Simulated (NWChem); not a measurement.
## Atomisation of fluoroethylene carbonate (C3H3FO3)

SMILES: O=C1OC[C@H](F)O1
```xyz
10

O      2.2884    -0.0195     0.2102
C      1.1299     0.0920    -0.0079
O      0.4321     1.2503    -0.0388
C     -0.9092     1.0045    -0.4427
C     -1.0424    -0.5154    -0.3065
F     -1.6486    -0.8399     0.8750
O      0.2810    -0.9532    -0.2915
H     -1.6042     1.5291     0.2268
H     -1.0543     1.3441    -1.4809
H     -1.5865    -1.0201    -1.1184
```
Charge 0, spin multiplicity 1.

Everything below was run with NWChem. Structure: optimised with B3LYP/def2-SVP, with no frequency check, so it may be a saddle point. It is one conformer; others weren't searched.

Basis set: def2-SVP. The atomisation energy is electronic alone: no zero-point, thermal, spin-orbit or counterpoise terms. No value is extrapolated to the basis-set limit. Free atoms are single determinants with multiplicities O 3, C 3, F 2, H 2. Correlated methods freeze the same cores in atoms and molecule, 7 orbitals in all.

| method | atomisation energy (kcal/mol) | relative cost |
|---|---|---|
| PBE | 1144.5 | under 3 |
| TPSS | 1089.0 | under 3 |
| PBE0 | 1098.3 | under 3 |
| r2SCAN | 1098.1 | under 3 |
| HF | 733.3 | under 3 |
| BP86 | 1137.6 | under 3 |
| LDA (SVWN5) | 1321.1 | 1 |
| MP2 | 1056.2 | under 3 |
| B3LYP | 1081.2 | under 3 |

The values span 587.8 kcal/mol, from HF (lowest) to LDA (SVWN5) (highest). The cost column gives rough processor time relative to LDA (SVWN5); each entry includes its own SCF. Costs are the molecule's.

B3LYP has NWChem's definition, with VWN1-RPA local correlation. The stability of the SCF solutions was not checked. Open-shell Hartree-Fock references start from PBE0 orbitals; any time given for them includes that run.
